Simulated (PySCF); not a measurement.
Gas-phase reaction: 2 CH2CHF + 6 CF3 → 4 C2HF5 + C2H2 (acetylene)

Method: PySCF energies plus ideal-gas RRHO corrections (1 bar). † marks an energy on the PBE0/def2-TZVP geometry and frequencies. MP2 freezes the core. Open shells (unrestricted): CF3 (multiplicity 2); the rest are closed-shell singlets. B3LYP is the form with VWN-RPA correlation. MP2 isn't extrapolated to the basis-set limit; its ΔH°(298 K) is -1130.7 kJ in def2-SVP and -1153.3 kJ in def2-TZVPP. The harmonic model lacks anharmonicity and excited electronic states, which grow with temperature; levels with a mode under 35 cm⁻¹ are left out. Internal rotation in C2HF5 is treated as a harmonic vibration of one conformer, which makes the entropy rough.

ΔH° and ΔS° at 298 K: B3LYP/def2-TZVP† -986 kJ, -558 J/K; HF/def2-TZVP† -776 kJ, -558 J/K; M06-2X/def2-TZVP† -1118 kJ, -558 J/K; MP2/def2-SVP† -1131 kJ, -558 J/K; r2SCAN/def2-TZVP† -992 kJ, -558 J/K.

### Question
With the heat capacities included, give log10 K (1 bar) at 500, 800, 1200, 1600, 2500 K from B3LYP/def2-TZVP†, HF/def2-TZVP†, M06-2X/def2-TZVP†, MP2/def2-SVP†, r2SCAN/def2-TZVP†.

### Answer
| T (K) | B3LYP/def2-TZVP† | HF/def2-TZVP† | M06-2X/def2-TZVP† | MP2/def2-SVP† | r2SCAN/def2-TZVP† |
|---|---|---|---|---|---|
| 500 | 73.9 | 52.0 | 87.8 | 89.1 | 74.6 |
| 800 | 35.8 | 22.0 | 44.4 | 45.2 | 36.2 |
| 1200 | 14.9 | 5.7 | 20.6 | 21.2 | 15.1 |
| 1600 | 4.6 | -2.2 | 9.0 | 9.4 | 4.8 |
| 2500 | -6.1 | -10.4 | -3.3 | -3.0 | -5.9 |
